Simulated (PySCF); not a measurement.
**From computed data to an observable: oscillator strength and radiative lifetime**

Si(H)(F)(vinyl)(NH2) (C2H6FNSi), SMILES C=C[SiH](N)F.

The structure is a stationary point at ωB97X-D3(BJ)/def2-SVP. The structure was generated by enumeration, and PubChem lists no compound with its InChIKey, so it may never have been made. Other conformers were not sampled.

PySCF with TDA-ωB97X/def2-SVPD puts the first singlet state with f over 0.02 at 7.22 eV (vertical), with the transition dipole (0.170, -0.419, -0.077) in atomic units.

**Question.** Find the oscillator strength, the wavelength and the radiative lifetime that this transition would have in vacuum if emission retraced absorption.

**Answer.** 
|μ|² = 0.2104 au, so |μ| = 1.17 D. ΔE = 7.22/27.211 = 0.2653 hartree. f = (2/3) ΔE |μ|² = 0.037 (the program prints 0.037).
λ = 1239.84/7.22 = 172 nm; ν = 58233 cm⁻¹.
Einstein's coefficient A = 0.6670 ν² f s⁻¹ (ν in cm⁻¹) = 8.4e7 s⁻¹, so τ = 1/A = 12 ns. This state is S2; the lower singlet has f = 0.010. The figure is the radiative limit of this one transition; relaxation, internal conversion, crossing to triplets and a medium change what is measured.
